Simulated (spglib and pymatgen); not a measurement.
An unreduced description of a crystal follows.

```xyz
12
Lattice="7.4497 -0.3049 -0.0045 7.6461 4.5725 -5.4732 7.4952 0.7491 3.8316" Properties=species:S:1:pos:R:3 pbc="T T T"
Ge    11.9094     3.8873    -2.7922
Ge    15.6511     4.1182    -0.8369
Ge     9.9238     2.0538     1.8614
Ge     6.1704     1.5356    -0.0149
Ir    20.7682     4.4897    -0.9996
Ir     8.5504     2.0191    -0.1760
Ir     9.5294     3.4038    -2.6312
Ir    12.2566     1.3775     2.0196
Mn     2.8556     0.0712     0.4267
Mn    11.3859     2.6927    -0.3947
Mn     6.6938     2.7302    -2.4125
Mn     7.5781     0.7792     2.2394
```

What is the symmetry of this crystal? Give space group, standard cell and sites.

Orthorhombic, point group mmm, Pearson symbol oP12; the primitive cell holds 12 atoms. Sites, in one of the equivalent choices of origin:

Space group Pnma (No. 62); a = 6.1567 Å, b = 3.9786 Å, c = 7.4560 Å, α = β = γ = 90.00°

| atom | site | symmetry | x | y | z |
|---|---|---|---|---|---|
| Mn | 4c | .m. | 0.0314 | 0.2500 | 0.3144 |
| Ge | 4c | .m. | 0.2379 | 0.7500 | 0.1218 |
| Ir | 4c | .m. | 0.1643 | 0.2500 | 0.9381 |

Coordinates from mp-1211046 of the Materials Project (computed, not measured). By spglib and pymatgen, symprec 0.01 Å.
